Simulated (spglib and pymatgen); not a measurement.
# CsSi: one structure

Space group I4₁/acd, origin choice 1 (No. 142); a = b = 11.4204 Å, c = 18.6009 Å, α = β = γ = 90.00°

```tsv
atom	site	symmetry	x	y	z
Cs	16e	.2.	0.2500	0.1410	0.1250
Cs	16f	..2	0.1204	0.1204	0.7500
Si	32g	1	0.0563	0.4103	0.2042
```

List the strongest reflections for neutron radiation (λ = 1.5401 Å).

Simulated powder pattern, neutron, λ = 1.5401 Å (kinematic, ideal powder, no thermal factors, coherent scattering alone; the 30 strongest lines at most, above 1 %, up to 2θ = 90°):

```json
[
 {"2θ (°)": "14.51", "d (Å)": "6.098", "I/Imax (%)": "25", "hkl": "(112)"},
 {"2θ (°)": "22.53", "d (Å)": "3.942", "I/Imax (%)": "43", "hkl": "(213)"},
 {"2θ (°)": "24.66", "d (Å)": "3.606", "I/Imax (%)": "40", "hkl": "(204)"},
 {"2θ (°)": "26.45", "d (Å)": "3.367", "I/Imax (%)": "29", "hkl": "(312)"},
 {"2θ (°)": "28.55", "d (Å)": "3.123", "I/Imax (%)": "100", "hkl": "(321)"},
 {"2θ (°)": "29.68", "d (Å)": "3.007", "I/Imax (%)": "93", "hkl": "(215)"},
 {"2θ (°)": "31.29", "d (Å)": "2.855", "I/Imax (%)": "21", "hkl": "(400)"},
 {"2θ (°)": "32.78", "d (Å)": "2.729", "I/Imax (%)": "36", "hkl": "(402)"},
 {"2θ (°)": "36.90", "d (Å)": "2.433", "I/Imax (%)": "25", "hkl": "(404)"},
 {"2θ (°)": "37.24", "d (Å)": "2.412", "I/Imax (%)": "24", "hkl": "(325)"},
 {"2θ (°)": "41.90", "d (Å)": "2.153", "I/Imax (%)": "19", "hkl": "(208)"},
 {"2θ (°)": "45.99", "d (Å)": "1.971", "I/Imax (%)": "23", "hkl": "(426)"},
 {"2θ (°)": "46.61", "d (Å)": "1.946", "I/Imax (%)": "30", "hkl": "(435)"},
 {"2θ (°)": "49.14", "d (Å)": "1.852", "I/Imax (%)": "36", "hkl": "(444)"},
 {"2θ (°)": "50.28", "d (Å)": "1.813", "I/Imax (%)": "30", "hkl": "(1 1 10)"},
 {"2θ (°)": "50.75", "d (Å)": "1.797", "I/Imax (%)": "31", "hkl": "(613)"},
 {"2θ (°)": "52.83", "d (Å)": "1.731", "I/Imax (%)": "36", "hkl": "(329)"},
 {"2θ (°)": "54.03", "d (Å)": "1.695", "I/Imax (%)": "35", "hkl": "(631)"},
 {"2θ (°)": "55.36", "d (Å)": "1.658", "I/Imax (%)": "45", "hkl": "(527)"},
 {"2θ (°)": "57.33", "d (Å)": "1.605", "I/Imax (%)": "17", "hkl": "(2 1 11)"},
 {"2θ (°)": "57.88", "d (Å)": "1.591", "I/Imax (%)": "27", "hkl": "(712)+(552)"},
 {"2θ (°)": "65.11", "d (Å)": "1.431", "I/Imax (%)": "26", "hkl": "(5 1 10)"},
 {"2θ (°)": "77.56", "d (Å)": "1.229", "I/Imax (%)": "23", "hkl": "(4 4 12)"},
 {"2θ (°)": "78.54", "d (Å)": "1.217", "I/Imax (%)": "31", "hkl": "(808)"},
 {"2θ (°)": "78.68", "d (Å)": "1.215", "I/Imax (%)": "42", "hkl": "(763)+(923)"},
 {"2θ (°)": "81.42", "d (Å)": "1.181", "I/Imax (%)": "17", "hkl": "(846)"},
 {"2θ (°)": "83.65", "d (Å)": "1.155", "I/Imax (%)": "30", "hkl": "(3 2 15)"},
 {"2θ (°)": "84.07", "d (Å)": "1.150", "I/Imax (%)": "27", "hkl": "(7 2 11)"},
 {"2θ (°)": "86.95", "d (Å)": "1.119", "I/Imax (%)": "18", "hkl": "(848)"},
 {"2θ (°)": "88.71", "d (Å)": "1.101", "I/Imax (%)": "15", "hkl": "(952)"}
]
```

Structure: Materials Project mp-866482, relaxed with DFT. (spglib and pymatgen; tolerance 0.01 Å.)
